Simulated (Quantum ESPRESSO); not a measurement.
CsRb2AlF6, space group I4/mmm (No. 139):

```
CELL_PARAMETERS angstrom
      0.00000     4.59951     4.73888
      4.59951     0.00000     4.73888
      4.59951     4.59951     0.00000
ATOMIC_POSITIONS crystal
  Cs 0.50000 0.50000 0.50000
  Rb 0.75000 0.75000 0.75000
  Rb 0.25000 0.25000 0.25000
  Al 0.00000 0.00000 0.00000
  F  0.80091 0.19909 0.19909
  F  0.19909 0.80091 0.80091
  F  0.19909 0.80091 0.19909
  F  0.80091 0.19909 0.80091
  F  0.19631 0.19631 0.80369
  F  0.80369 0.80369 0.19631
```
The cell was made here from a computed Materials Project entry: strained by +2 % along the cube axis and by -1 % across it, atoms relaxed (PBE without dispersion, pw.x of a modified build of Quantum ESPRESSO, symmetry kept). The parent is CsRb2AlF6 in Fm-3m; whether this form has been observed was not checked. Stability against distortions was not tested.

```csv
site,Wyckoff letter,site symmetry
Cs,b,4/mmm
Rb,d,-4m2
Al,a,4/mmm
F1,h,m2m
F2,e,4mm
```

Cores are frozen. Against all-electron runs on small test molecules, this scheme's |Vzz| missed by −7 % on Al, −6 to +4 % (−29 % in KF) on F. Cs had no test against all-electron runs. Spin–orbit coupling is left out, a limit on Cs.

Question: Where does symmetry force the field gradient to vanish or to be axial, and what does the PAW reconstruction of the field gradient on a scalar-relativistic PBE ground state (Quantum ESPRESSO, JTH datasets) give?

Answer: 
```
site                                by symmetry  Vzz (a.u.)   η_Q
----  -----------------------------------------  ----------  ----
Cs    axial, η = 0 (an axis of order 3 or more)       0.460  0.00
Rb    axial, η = 0 (an axis of order 3 or more)  under 0.02     –
Al    axial, η = 0 (an axis of order 3 or more)       0.058  0.00
F1                                    η is free       0.558  0.05
F2    axial, η = 0 (an axis of order 3 or more)       0.578  0.00
```
